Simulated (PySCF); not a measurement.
Gas-phase reaction: 2 vinylsilane + C₂H₂ (acetylene) ⇌ 2 SiH + 6 CH₂

Energies from PySCF (xtb for GFN2), thermal terms from the rigid-rotor harmonic-oscillator model, ideal gas at 1 bar. † marks an energy on the PBE0/def2-TZVP geometry and frequencies; other levels use their own. CCSD(T) freezes the core. Open shells (unrestricted): SiH (multiplicity 2, electronic degeneracy 4), CH₂ (multiplicity 3); the rest are closed-shell singlets. GFN2 has no spin-polarisation term. Spin-orbit splitting is ignored; it lowers the true energy and changes the entropy of SiH. B3LYP is the form with VWN-RPA correlation. CCSD(T) isn't extrapolated to the basis-set limit; its ΔH°(298 K) is 2507.5 kJ in def2-SVP and 2595.7 kJ in def2-TZVPP. The harmonic model lacks anharmonicity and excited electronic states, which grow with temperature; levels with a mode under 35 cm⁻¹ are left out. Internal rotation in vinylsilane is treated as a harmonic vibration of one conformer, which makes the entropy rough. Warning, large T1 diagnostic: SiH (CCSD(T)/def2-TZVPP†).

ΔH° and ΔS° at 298 K: B3LYP/def2-TZVP† 2590 kJ, 796 J/K; BLYP/def2-TZVP† 2595 kJ, 796 J/K; CCSD(T)/def2-TZVPP† 2596 kJ, 796 J/K; GFN2-xTB 3563 kJ, 779 J/K.

**Question.** With the heat capacities included, give log10 K (1 bar) at 600, 800, 1400, 1600, 1800 K from B3LYP/def2-TZVP†, BLYP/def2-TZVP†, CCSD(T)/def2-TZVPP†, GFN2-xTB.

**Answer.** 
```csv
T (K),B3LYP/def2-TZVP†,BLYP/def2-TZVP†,CCSD(T)/def2-TZVPP†,GFN2-xTB
600,-183.5,-183.9,-184.0,-269.1
800,-127.0,-127.3,-127.4,-191.5
1400,-54.8,-55.0,-55.0,-92.1
1600,-42.9,-43.1,-43.1,-75.7
1800,-33.7,-33.8,-33.9,-63.0
```
